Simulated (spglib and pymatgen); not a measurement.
Simulated powder pattern, Fe Kα, λ = 1.93735 Å (kinematic, ideal powder, no thermal factors, no anomalous dispersion; the 14 strongest lines at most, above 1 %, up to 2θ = 90°):

```
2θ (°)  I/Imax (%)
------  ----------
25.44          1.4
52.26          100
55.54          3.1
55.84           46
69.72          2.6
71.00          8.6
82.94           14
```

Task: To which candidate does the pattern belong?
(A) VSi2, P6₂22 (No. 180), a = b = 4.5348 Å, c = 6.3189 Å, α = β = 90.00°, γ = 120.00°
(B) V2H, I4₁/amd, origin choice 1 (No. 141), a = b = 5.8510 Å, c = 6.6724 Å, α = β = γ = 90.00°
(C) VO2, Pnnm (No. 58), a = 4.4787 Å, b = 4.5295 Å, c = 3.0375 Å, α = β = γ = 90.00°
(D) V3Si, Pm-3n (No. 223), a = b = c = 4.6837 Å, α = β = γ = 90.00°

Result: B, V2H, I4₁/amd, origin choice 1 (No. 141), a = b = 5.8510 Å, c = 6.6724 Å, α = β = γ = 90.00°

Other candidates: VSi2, DFT-relaxed, Materials Project mp-10711; V3Si, DFT-relaxed, Materials Project mp-2567; VO2, DFT-relaxed, Materials Project mp-547074.

Structure: Materials Project mp-642659, relaxed with DFT. Worked out with spglib and pymatgen to 0.01 Å.
